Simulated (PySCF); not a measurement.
Gas-phase reaction: 4 H3SiN(CH3)2 → 4 H3SiNH2 + C4H6 (butadiene) + 2 C2H5

Energies from PySCF (xtb for GFN2), thermal terms from the rigid-rotor harmonic-oscillator model, ideal gas at 1 bar. S°(298 K) at PBE0/def2-TZVP differs from the NASA 1993 table for C2H5 (+9 J/mol/K); whether the harmonic model or the table's entry is off was not settled. † marks an energy on the PBE0/def2-TZVP geometry and frequencies; other levels use their own. MP2 freezes the core. 6-31G* has spherical d functions here. Open shells (unrestricted): C2H5 (multiplicity 2); the rest are closed-shell singlets. GFN2 has no spin-polarisation term. B3LYP is the form with VWN-RPA correlation. H3SiNH2: computed as isolated molecules; such fragments, hydroxides, amides, oligomers or adducts are transient or little studied in the gas. MP2 isn't extrapolated to the basis-set limit; its ΔH°(298 K) is 343.9 kJ in def2-SVP and 283.9 kJ in def2-TZVPP. The harmonic model lacks anharmonicity and excited electronic states, which grow with temperature; levels with a mode under 35 cm⁻¹ are left out. Internal rotation in H3SiN(CH3)2, H3SiNH2, C4H6 (butadiene), C2H5 is treated as a harmonic vibration of one conformer, which makes the entropy rough.

| level | ΔE electronic, kJ | ΔH°(298 K), kJ | ΔS°(298 K), J/K | ΔG°(1600 K), kJ |
|---|---|---|---|---|
| B3LYP/def2-TZVP† | 244 | 198 | 536 | -669 |
| BLYP/def2-TZVP† | 210 | 164 | 536 | -703 |
| GFN2-xTB | 770 | 722 | 540 | -150 |
| HF/6-31G* | 237 | 179 | 534 | -693 |
| HF/def2-TZVP† | 136 | 90 | 536 | -776 |
| M06-2X/def2-TZVP† | 347 | 301 | 536 | -566 |
| MP2/def2-SVP† | 390 | 344 | 536 | -523 |
| PBE/def2-TZVP† | 298 | 252 | 536 | -615 |
| PBE0/def2-SVP† | 386 | 340 | 536 | -527 |
| r2SCAN/def2-TZVP† | 276 | 230 | 536 | -637 |
| ωB97M-V/def2-TZVP† | 329 | 283 | 536 | -583 |
ΔH° is lowest at HF/def2-TZVP† and highest at GFN2-xTB. No reference value is set beside these.
